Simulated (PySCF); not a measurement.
Ga(OAc)2(OH), C4H7GaO5, SMILES CC([O][Ga]([O]C(C)=O)[OH])=O at its GFN2-xTB optimised geometry (Å):

```
17

Ga    -0.3676     0.0043     0.0000
O     -0.6752     0.8104    -1.8607
C     -1.0881     1.8251    -1.2658
C     -1.5831     3.0145    -2.0270
O     -1.0735     1.8608     0.0000
H     -2.3383     3.5367    -1.4465
H     -1.9754     2.6970    -2.9887
H     -0.7425     3.6866    -2.1943
O      0.5470    -0.0581     1.8891
C      1.6257    -0.0358     1.2640
C      2.9353    -0.0695     1.9877
O      1.6176     0.0043     0.0000
H      3.7316     0.2716     1.3330
H      3.1335    -1.0970     2.2891
H      2.8738     0.5434     2.8831
O     -1.4604    -1.3420    -0.0292
H     -1.6257    -1.8608     0.7576
```

Computed with PySCF with PBE0/def2-SVP.

Map of the deformation density (molecule minus spherical neutral atoms) (e/bohr³) on the plane z = 0.6 Å:

```
|...........................|
|...........................|
|...........................|
|...........................|
|...........................|
|........::::...............|
|.......:::::...............|
|........::.................|
|..........::...............|
|.........:::...............|
|...............      ......|
|...........      ...   ....|
|..........       :*=    ...|
|.......... ..    -@#.   ...|
|........... .    :*=    ...|
|........:::...    :.   ....|
|.......::::....       .....|
|.......:-::................|
|.......+%=:................|
|.......=%=.................|
|......  ...................|
|......    .................|
|...........................|
|...........................|
|...........................|
|...........................|
|...........................|
```
Scale: ten equal steps from -0.017 (start of ' ') to 0.086 (end of '@'), in the order ' .:-=+*#%@'; x runs from -4.00 to 4.00, y from -4.00 (bottom) to 4.00 (top).
